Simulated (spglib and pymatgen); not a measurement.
The cell below is in an arbitrary setting: basis, origin, orientation and order of atoms are not standard.

```
LiY(BH4)4
1.0
    0.01266    -3.48322    -5.22450
    6.05060    -1.39007     0.94143
   -1.68061    -8.56276    -1.84203
B H Li Y
4 16 1 1
Direct
  0.78713   0.03054   0.42661
  0.91663   0.03054   0.80787
  0.29789   0.54130   0.42661
  0.40587   0.54130   0.80787
  0.61652   0.52495   0.61357
  0.06305   0.06822   0.85057
  0.30291   0.73042   0.38391
  0.43081   0.42261   0.90162
  0.70419   0.14923   0.90162
  0.60918   0.04689   0.62091
  0.09458   0.04689   0.61357
  0.08724   0.52495   0.62091
  0.86751   0.84142   0.38391
  0.99957   0.14923   0.33286
  0.40085   0.73042   0.85057
  0.17405   0.50362   0.85057
  0.83625   0.84142   0.85057
  0.27295   0.42261   0.33286
  0.52971   0.50362   0.38391
  0.64071   0.06822   0.38391
  0.85188   0.28592   0.61724
  0.35188   0.78592   0.61724
```

What is the symmetry of this crystal? Give space group, standard cell and sites.

Tetragonal, point group -42m, Pearson symbol tP22; the primitive cell holds 22 atoms. Sites, in one of the equivalent choices of origin:

Space group P-42m (No. 111); a = b = 6.2792 Å, c = 6.3332 Å, α = β = γ = 90.00°

```tsv
atom	site	symmetry	x	y	z
Li	1c	-42m	0.0000	0.0000	0.5000
Y	1b	-42m	0.5000	0.5000	0.5000
B	4n	..m	0.2554	0.2554	0.3094
H	4n	..m	0.2390	0.2390	0.5037
H	4n	..m	0.1367	0.1367	0.2156
H	8o	1	0.2177	0.4445	0.2667
```

Structure: Materials Project mp-1190102, relaxed with DFT. Analysis: spglib and pymatgen, 0.01 Å.
